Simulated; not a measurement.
Input (B3LYP-D3(BJ)/def2-TZVP):

Input for the program:
```yaml
crystal:
  periodic: [false, false, false]
  atoms:
    - {symbol: Pb, position_ang: [0.00343525, -0.00681644, 1.03985808]}
    - {symbol: Br, position_ang: [1.24888487, -1.88891847, -0.55205041]}
    - {symbol: Br, position_ang: [-1.26555529, 1.90650052, -0.49524960]}
basis:
  gaussian:
    orbitals: def2-TZVP
hamiltonian:
  xc: b3lyp
  dispersion: d3bj
total_charge: -1
magnetization: {spin_polarized: true, initial_magnetization: 1}
relax: {f_tol: 0.002, max_steps: 150}
```

Output:

```
Functional definition: B3LYP
integrals: 0.11 GiB planned
1211 factors; integrals over basis functions are off by at most 1.9e-4 eV
mean field: 1.51 GiB planned
mean field evaluation 1: about -145349.2971 eV, gradient 1.4e1 eV
mean field evaluation 2: about -145349.1951 eV, gradient 1.4e1 eV
mean field evaluation 4: about -145349.7024 eV, gradient 2.3e-1 eV
mean field evaluation 8: about -145349.7081 eV, gradient 5.3e-2 eV
mean field evaluation 16: about -145349.7081 eV, gradient 7.4e-5 eV
mean field -145349.70809852 eV, -5341.5032510501 hartree, gradient 7.4e-5 eV, S^2 0.751807; 1 other end points of the search recorded, 0 dependent functions left out
the calculation of the forces begins
reference -145349.70831162 eV, -5341.5032588811 hartree; 47, 46 occupied and 99, 100 virtual orbitals, 1211 factors
relax step   1: F+E_penalty+E_count = -145349.90128079 eV  Δ(F+E_penalty+E_count) = +0.000e0 eV  max|allowed force component| = 4.840e-1 eV/Å  Δτ_max = 0.0000 Å  (36 SCF iters, accepted)
these checks for a lower state are left out or cut short: starts, cluster_reference, orbital_swaps, neighbouring_geometries, increment
integrals: 0.11 GiB planned
1211 factors; integrals over basis functions are off by at most 2.0e-4 eV
mean field: 1.52 GiB planned
mean field -145349.73293009 eV, -5341.5041635931 hartree, gradient 1.0e-5 eV, S^2 0.751821; 0 other end points of the search recorded, 0 dependent functions left out
the calculation of the forces begins
reference -145349.73314408 eV, -5341.5041714574 hartree; 47, 46 occupied and 99, 100 virtual orbitals, 1211 factors
relax step   2: F+E_penalty+E_count = -145349.92765082 eV  Δ(F+E_penalty+E_count) = -2.637e-2 eV  max|allowed force component| = 2.500e-2 eV/Å  Δτ_max = 0.0898 Å  (34 SCF iters, accepted)
these checks for a lower state are left out or cut short: starts, cluster_reference, orbital_swaps, neighbouring_geometries, increment
integrals: 0.11 GiB planned
1211 factors; integrals over basis functions are off by at most 2.0e-4 eV
mean field: 1.52 GiB planned
mean field evaluation 32: about -145349.7325 eV, gradient 2.3e-5 eV
mean field -145349.73248583 eV, -5341.5041472671 hartree, gradient 1.5e-5 eV, S^2 0.751820; 0 other end points of the search recorded, 0 dependent functions left out
the calculation of the forces begins
reference -145349.73269959 eV, -5341.5041551226 hartree; 47, 46 occupied and 99, 100 virtual orbitals, 1211 factors
relax step   3: F+E_penalty+E_count = -145349.92842807 eV  Δ(F+E_penalty+E_count) = -7.773e-4 eV  max|allowed force component| = 1.631e-2 eV/Å  Δτ_max = 0.0229 Å  (34 SCF iters, accepted)
these checks for a lower state are left out or cut short: starts, cluster_reference, orbital_swaps, neighbouring_geometries, increment
integrals: 0.11 GiB planned
1211 factors; integrals over basis functions are off by at most 2.0e-4 eV
mean field: 1.52 GiB planned
mean field -145349.73196487 eV, -5341.5041281222 hartree, gradient 1.5e-5 eV, S^2 0.751817; 0 other end points of the search recorded, 0 dependent functions left out
the calculation of the forces begins
reference -145349.73217847 eV, -5341.5041359719 hartree; 47, 46 occupied and 99, 100 virtual orbitals, 1211 factors
relax step   4: F+E_penalty+E_count = -145349.92853455 eV  Δ(F+E_penalty+E_count) = -1.065e-4 eV  max|allowed force component| = 5.510e-3 eV/Å  Δτ_max = 0.0103 Å  (34 SCF iters, accepted)
these checks for a lower state are left out or cut short: starts, cluster_reference, orbital_swaps, neighbouring_geometries, increment
integrals: 0.11 GiB planned
1211 factors; integrals over basis functions are off by at most 2.0e-4 eV
mean field: 1.52 GiB planned
mean field -145349.73201054 eV, -5341.5041298004 hartree, gradient 1.7e-5 eV, S^2 0.751818; 0 other end points of the search recorded, 0 dependent functions left out
the calculation of the forces begins
reference -145349.73222415 eV, -5341.5041376507 hartree; 47, 46 occupied and 99, 100 virtual orbitals, 1211 factors
relax step   5: F+E_penalty+E_count = -145349.92853771 eV  Δ(F+E_penalty+E_count) = -3.160e-6 eV  max|allowed force component| = 7.885e-4 eV/Å  Δτ_max = 0.0006 Å  (26 SCF iters, accepted)
integrals: 0.11 GiB planned
1211 factors; integrals over basis functions are off by at most 2.0e-4 eV
mean field: 1.52 GiB planned
mean field evaluation 64: about -145349.7320 eV, gradient 3.3e-4 eV
mean field -145349.73201054 eV, -5341.5041298004 hartree, gradient 1.7e-5 eV, S^2 0.751818; 2 other end points of the search recorded, 0 dependent functions left out
the calculation of the forces begins
reference -145349.73222415 eV, -5341.5041376507 hartree; 47, 46 occupied and 99, 100 virtual orbitals, 1211 factors
Total energy: -145349.92875133 eV, -5341.5113598910 hartree
Atom 0 at     0.004254    -0.007902     1.148869 Å, force    -0.000006     0.000008    -0.000788 eV/Å
Atom 1 at     1.209252    -1.829170    -0.605671 Å, force    -0.000183     0.000277     0.000398 eV/Å
Atom 2 at    -1.226741     1.847837    -0.550640 Å, force     0.000189    -0.000285     0.000390 eV/Å
Dipole moment:     0.006605    -0.008758     0.877583 e Å
```
